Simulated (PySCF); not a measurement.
Gas-phase reaction: SF + FO → SO + F2

Computed with PySCF and rigid-rotor harmonic-oscillator thermochemistry at 1 bar. Table values come from the NASA 1993 polynomials. † marks an energy on the PBE0/def2-TZVP geometry and frequencies. Open shells (unrestricted): SF (multiplicity 2), FO (multiplicity 2), SO (multiplicity 3); the rest are closed-shell singlets. Spin-orbit splitting is ignored; it lowers the true energy and changes the entropy of SF, FO. The table's entry may be an old estimate for SF, FO, SO (not checked at source).

ωB97X-V/def2-TZVP† gives ΔH°(298 K) = -88.0 kJ.

Task: What does PBE/def2-TZVP† give, and where does the table lie?

Result: PBE/def2-TZVP†: -109.3 kJ. Table: -116.8 kJ.
